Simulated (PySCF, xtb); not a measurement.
Mo(NH)(F)2(Cl)2 (Cl2F2HMoN), SMILES [NH]=[Mo]([F])([F])([Cl])[Cl], multiplicity 1.

Harmonic wavenumbers (cm⁻¹) from GFN2-xTB run with xtb 6.7.1 at its own minimum, in rising order: 74, 149, 180, 239, 259, 265, 266, 266, 311, 441, 517, 598, 605, 1024, 3458.

Task: What does B3LYP-D3(BJ)/def2-SVP run with PySCF give at its own minimum? (The exact figures need the calculation; the answer reports its results.)

Result: 77, 161, 213, 230, 240, 271, 278, 343, 401, 466, 561, 648, 706, 1089, 3603. Paired by order, the mean absolute difference is 46 cm⁻¹ and the zero-point energies are 12.4 and 13.3 kcal/mol.
